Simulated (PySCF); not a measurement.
Gas-phase reaction: 3 Zn + C₃H₆ (propylene) + 3 H = 3 ZnCH₃

Energies from PySCF, thermal terms from the rigid-rotor harmonic-oscillator model, ideal gas at 1 bar. † marks an energy on the PBE0/def2-TZVP geometry and frequencies; other levels use their own. CCSD(T) freezes the core. 6-31G* has spherical d functions here. Open shells (unrestricted): H (multiplicity 2), ZnCH₃ (multiplicity 2); the rest are closed-shell singlets. B3LYP is the form with VWN-RPA correlation. Zn: all electrons, no relativistic terms. ZnCH₃: computed as isolated molecules; such fragments, hydroxides, amides, oligomers or adducts are transient or little studied in the gas. CCSD(T) isn't extrapolated to the basis-set limit; its ΔH°(298 K) is -385.8 kJ in def2-SVP and -437.5 kJ in def2-TZVPP. The harmonic model lacks anharmonicity and excited electronic states, which grow with temperature; levels with a mode under 35 cm⁻¹ are left out. Internal rotation in C₃H₆ (propylene) is treated as a harmonic vibration of one conformer, which makes the entropy rough.

ΔH° and ΔS° at 298 K: B3LYP/6-31G* -589 kJ, -332 J/K; B3LYP/def2-TZVP† -414 kJ, -328 J/K; CCSD(T)/def2-TZVPP† -438 kJ, -328 J/K; PBE/def2-SVP -456 kJ, -327 J/K; PBE/def2-TZVP† -428 kJ, -328 J/K.

### Question
With the heat capacities included, give log10 K (1 bar) at 800, 1200, 1800, 2000, 2500 K from B3LYP/6-31G*, B3LYP/def2-TZVP†, CCSD(T)/def2-TZVPP†, PBE/def2-SVP, PBE/def2-TZVP†.

### Answer
```
T (K)  B3LYP/6-31G*  B3LYP/def2-TZVP†  CCSD(T)/def2-TZVPP†  PBE/def2-SVP  PBE/def2-TZVP†
-----  ------------  ----------------  -------------------  ------------  --------------
800            20.5               9.2                 10.8          12.1            10.2
1200            7.1              -0.2                  0.8           1.7             0.4
1800           -1.9              -6.7                 -6.0          -5.4            -6.3
2000           -3.7              -8.0                 -7.4          -6.8            -7.6
2500           -7.1             -10.4                 -9.9          -9.4           -10.1
```
